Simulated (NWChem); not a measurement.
|  | SMILES | formula | geometry optimised at |
|---|---|---|---|
| A | C(C)[SiH](F)F | C2H6F2Si | PBE0/def2-SVP |
| B | [SiH3]C=C(Cl)Cl | C2H4Cl2Si | PBE0/def2-SVP |
| C | [C@H]([SiH3])(C)O | C2H8OSi | PBE0/def2-SVP |
| D | Cl[SiH2]/C=C\Cl | C2H4Cl2Si | PBE0/def2-SVP |

Question: Rank by dipole moment, lowest first, as NWChem gives it at TPSSh/def2-TZVP. Flexible species stand in one conformer each, which need not be the lowest.

Answer: B (0.82 D), C (1.19 D), D (1.68 D), A (2.23 D)
